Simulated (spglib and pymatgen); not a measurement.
The cell below is in an arbitrary setting: basis, origin, orientation and order of atoms are not standard.

```xyz
13
Lattice="-3.2911 -0.3316 5.6130 5.1335 -0.7289 3.9450 -4.3710 4.7170 -1.0442" Properties=species:S:1:pos:R:3 pbc="T T T"
Fe     1.9098     0.5016     5.4815
Fe    -2.8425     3.2246     2.9869
Fe    -0.0111     1.6229     6.5909
Fe     3.8306    -0.6196     4.3721
Fe    -1.9213     2.6944     7.7659
Fe    -2.3025     0.7003     6.3155
Ga    -4.6698     3.9085     4.6730
Ga    -1.0152     2.5408     1.3007
Ga     2.2138     0.7307     2.9406
Ga    -3.9460     3.5201     0.7247
Ga    -1.7390     2.9292     5.2491
Ga    -3.5277     1.0015     4.0774
Zr    -0.6570     0.8661     3.5090
```

Question: Determine the space group and list the independent atoms.

Answer: Orthorhombic, point group mmm, Pearson symbol oI26; the primitive cell holds 13 atoms. Sites, in one of the equivalent choices of origin:

Space group Immm (No. 71); a = 4.9901 Å, b = 8.4245 Å, c = 8.5973 Å, α = 90.00°, β = 90.00°, γ = 90.00°

```json
[
 {"atom": "Zr", "site": "2a", "symmetry": "mmm", "x": "0.0000", "y": "0.0000", "z": "0.0000"},
 {"atom": "Ga", "site": "4g", "symmetry": "m2m", "x": "0.0000", "y": "0.3317", "z": "0.0000"},
 {"atom": "Ga", "site": "4i", "symmetry": "mm2", "x": "0.0000", "y": "0.0000", "z": "0.3408"},
 {"atom": "Ga", "site": "4j", "symmetry": "mm2", "x": "0.5000", "y": "0.0000", "z": "0.1737"},
 {"atom": "Fe", "site": "4h", "symmetry": "m2m", "x": "0.5000", "y": "0.2451", "z": "0.0000"},
 {"atom": "Fe", "site": "8k", "symmetry": "-1", "x": "0.2500", "y": "0.2500", "z": "0.2500"}
]
```

Coordinates from mp-1103910 of the Materials Project (computed, not measured). (spglib and pymatgen; tolerance 0.01 Å.)
